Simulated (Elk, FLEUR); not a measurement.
An Elk input for a self-consistent single point of LuH₂ (P1, 3 atoms in the cell) (DFT, LDA (PW92), all-electron FP-LAPW, Elk's shipped species files, default APW+lo basis):

```
tasks
  0

xctype
  3

rgkmax
  7.0

rmtscf
  0.86

stype
  0

swidth
  0.00734986

avec
    0.0000000000    4.7141013419    4.7141013419
    4.7141013419    0.0000000000    4.7141013419
    4.7141013419    4.7141013419    0.0000000000

sppath
  './'

atoms
  2   : nspecies
  'Lu.in'   : spfname
  1   : natoms; atposl, bfcmt below
  0.0330580000  -0.0320380000  -0.0066230000    0.0 0.0 0.0
  'H.in'   : spfname
  2   : natoms; atposl, bfcmt below
  0.2265360000  0.2539910000  0.2432820000    0.0 0.0 0.0
  0.7404070000  0.7780470000  0.7633410000    0.0 0.0 0.0

ngridk
  8 8 8
```

Q: Translate this input to FLEUR.

A: One input that does it (others would too):

Input of the input generator:

```
LuH2 crystal
&input film=f /
-0.0000000000 4.7141013419 4.7141013419
4.7141013419 -0.0000000000 4.7141013419
4.7141013419 4.7141013419 -0.0000000000
1.0
1.0 1.0 1.0

3
71 0.0330580000 -0.0320380000 -0.0066230000
1 0.2265360000 0.2539910000 0.2432820000
1 0.7404070000 0.7780470000 0.7633410000

&comp jspins=1 /
&exco xctyp='vwn' /
&kpt div1=8 div2=8 div3=8 gamma=t /
&end /
```

```xml
<?xml version="1.0" encoding="UTF-8" standalone="no"?>
<fleurInput fleurInputVersion="0.39">
   <comment>
      LuH2 crystal                                                                                        
   </comment>
   <calculationSetup>
      <cutoffs Kmax="4.7" Gmax="16.4" GmaxXC="16.4" numbands="0"/>
      <scfLoop itmax="80" minDistance="0.00001" maxIterBroyd="99" imix="Anderson" alpha="0.05" precondParam="0.0" spinf="2.0"/>
      <coreElectrons ctail="T" frcor="F" kcrel="0" coretail_lmax="0"/>
      <xcFunctional name="vwn" relativisticCorrections="F"/>
      <magnetism jspins="1"/>
      <soc l_soc="F" theta="0.0" phi="0.0" spav="F"/>
      <expertModes spex="0" secvar="F"/>
      <geometryOptimization l_f="T" forcealpha="1.0" forcemix="BFGS" epsdisp="0.00001" epsforce="0.00001"/>
      <ldaU l_linMix="F" mixParam="0.05" spinf="1.0"/>
   </calculationSetup>
   <cell>
      <bzIntegration valenceElectrons="27.0" mode="gauss" fermiSmearingEnergy="0.00734986">
         <kPointListSelection listName="default-1"/>
         <!-- k-points included here -->
         <xi:include xmlns:xi="http://www.w3.org/2001/XInclude" href="kpts.xml"> </xi:include>
      </bzIntegration>
      <!-- symmetry operations included here -->
      <xi:include xmlns:xi="http://www.w3.org/2001/XInclude" href="sym.xml"> </xi:include>
      <bulkLattice scale="1.0">
         <bravaisMatrix>
            <row-1>    0.0000000000000000     4.7141013419000002     4.7141013419000002</row-1>
            <row-2>    4.7141013419000002     0.0000000000000000     4.7141013419000002</row-2>
            <row-3>    4.7141013419000002     4.7141013419000002     0.0000000000000000</row-3>
         </bravaisMatrix>
      </bulkLattice>
   </cell>
   <atomSpecies>
      <species name="Lutetium (Lu)" element="Lu" atomicNumber="71">
         <mtSphere radius="2.52" gridPoints="869" logIncrement="0.015"/>
         <atomicCutoffs lmax="10" lnonsphr="8"/>
         <electronConfig flipSpins="F">
            <coreConfig>(1s1/2) (2s1/2) (2p1/2) (2p3/2) (3s1/2) (3p1/2) (3p3/2) (4s1/2) (3d3/2) (3d5/2) (4p1/2) (4p3/2) (4d3/2) (4d5/2)</coreConfig>
            <valenceConfig>(5s1/2) (5p1/2) (5p3/2) (6s1/2) (4f5/2) (4f7/2) (5d3/2) (5d5/2)</valenceConfig>
            <stateOccupation state="(5d3/2)" spinUp="0.2" spinDown="0.2"/>
            <stateOccupation state="(5d5/2)" spinUp="0.3" spinDown="0.3"/>
         </electronConfig>
         <energyParameters s="6" p="6" d="5" f="4"/>
         <lo type="SCLO" l="0" n="5" eDeriv="0"/>
         <lo type="SCLO" l="1" n="5" eDeriv="0"/>
      </species>
      <species name="Hydrogen (H)" element="H" atomicNumber="1">
         <mtSphere radius="1.09" gridPoints="377" logIncrement="0.022"/>
         <atomicCutoffs lmax="6" lnonsphr="4"/>
         <electronConfig flipSpins="F">
            <coreConfig></coreConfig>
            <valenceConfig>(1s1/2)</valenceConfig>
            <stateOccupation state="(1s1/2)" spinUp="0.5" spinDown="0.5"/>
         </electronConfig>
         <energyParameters s="1" p="2" d="3" f="4"/>
      </species>
   </atomSpecies>
   <atomGroups>
      <atomGroup species="Lutetium (Lu)">
         <relPos label="                   1">.0330580000 -.0320380000 -.0066230000</relPos>
         <force calculate="T" relaxXYZ="TTT"/>
      </atomGroup>
      <atomGroup species="Hydrogen (H)">
         <relPos label="                   2">.2265360000 .2539910000 .2432820000</relPos>
         <force calculate="T" relaxXYZ="TTT"/>
      </atomGroup>
      <atomGroup species="Hydrogen (H)">
         <relPos label="                   3">-.2595930000 -.2219530000 -.2366590000</relPos>
         <force calculate="T" relaxXYZ="TTT"/>
      </atomGroup>
   </atomGroups>
   <output dos="F" band="F" slice="F">
      <checks vchk="F" cdinf="F"/>
      <bandDOS minEnergy="-.5*Htr" maxEnergy="0.5*Htr" sigma="0.015" storeEVData="T"/>
      <vacuumDOS vacdos="F" integ="F" star="F" nstars="0" locx1="0.0" locy1="0.0" locx2="0.0" locy2="0.0" nstm="0" tworkf="0.0"/>
      <unfoldingBand unfoldBand="F" supercellX="1" supercellY="1" supercellZ="1"/>
      <plotting iplot="0" polar="F">
         <plot TwoD="T" vec1="  1.0  0.0  0.0" vec2="  0.0  1.0  0.0" vec3="  0.0  0.0  1.0" zero="  0.0  0.0  0.0" file="plot"/>
      </plotting>
      <chargeDensitySlicing numkpt="0" minEigenval="0.0" maxEigenval="0.0" nnne="0" pallst="F"/>
      <specialOutput eonly="F"/>
      <magneticCircularDichroism mcd="F" energyLo="-10.0" energyUp="0.0"/>
   </output>
  <!-- We include the file relax.xml here to enable relaxations (see documentation) -->
  <xi:include xmlns:xi="http://www.w3.org/2001/XInclude" href="relax.xml"> <xi:fallback/> </xi:include>
</fleurInput>
```

Basis, cutoffs, solver keys and any potentials are the target program's own. This input uses DFT, LDA (Vosko-Wilk-Nusair), all-electron FLAPW (FLEUR), scalar-relativistic valence. LDA parametrisations can differ slightly between programs.

The starting cell comes from a database of computed structures (which also holds hypothetical and non-ambient phases and stackings), without a prior relaxation at this level. Its atoms were displaced at random from the sites of space group no. 225.
